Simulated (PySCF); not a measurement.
CH7FN2Si2, SMILES F[Si@H]1[Si@H](NC1)N. Atoms are numbered in the order given.

```xyz
13

N      1.7442    -1.7580    -0.2137
Si     0.1754    -1.1128    -0.5173
N     -0.8563    -0.9792     0.8862
C     -1.3148     0.4027     1.1145
Si    -0.4177     1.1605    -0.4014
F      0.7372     2.2452     0.0289
H      2.2086    -2.3658    -0.8796
H      2.3947    -1.3292     0.4362
H     -0.3171    -1.9484    -1.6565
H     -1.1707    -1.7027     1.5280
H     -0.9709     0.8269     2.0775
H     -2.4153     0.5153     1.0750
H     -1.2982     1.8743    -1.3731
```
Charge 0, spin multiplicity 1.

Geometry: B3LYP-D3(BJ)/def2-SVP. The structure was generated by enumeration; whether it is a known compound was not checked. Other conformers were not sampled.

Method: PBE/pcSseg-1 (PySCF).

GIAO shieldings, no solvent; atoms listed in one row are averaged. δ = σ(ref) − σ: ¹⁵N against NH3 (σ = 267.0 ppm); ²⁹Si against TMS (σ = 335.4 ppm); ¹³C against TMS (σ = 182.0 ppm); ¹⁹F against CFCl3 (σ = 133.6 ppm); ¹H against TMS (σ = 31.49 ppm), references at their B3LYP-D3(BJ)/def2-TZVP geometries, non-relativistic.

Computed chemical shifts:
```json
[
 {"nucleus": "¹⁵N", "atoms": "N3", "count": "1", "δ (ppm)": "72.6"},
 {"nucleus": "¹⁵N", "atoms": "N1", "count": "1", "δ (ppm)": "48.2"},
 {"nucleus": "²⁹Si", "atoms": "Si5", "count": "1", "δ (ppm)": "55.9"},
 {"nucleus": "²⁹Si", "atoms": "Si2", "count": "1", "δ (ppm)": "-16.6"},
 {"nucleus": "¹³C", "atoms": "C4", "count": "1", "δ (ppm)": "47.0"},
 {"nucleus": "¹⁹F", "atoms": "F6", "count": "1", "δ (ppm)": "-239.8"},
 {"nucleus": "¹H", "atoms": "H13", "count": "1", "δ (ppm)": "6.50"},
 {"nucleus": "¹H", "atoms": "H9", "count": "1", "δ (ppm)": "5.66"},
 {"nucleus": "¹H", "atoms": "H11, H12", "count": "2", "δ (ppm)": "3.47"},
 {"nucleus": "¹H", "atoms": "H10", "count": "1", "δ (ppm)": "1.82"},
 {"nucleus": "¹H", "atoms": "H7", "count": "1", "δ (ppm)": "1.56"},
 {"nucleus": "¹H", "atoms": "H8", "count": "1", "δ (ppm)": "1.33"}
]
```
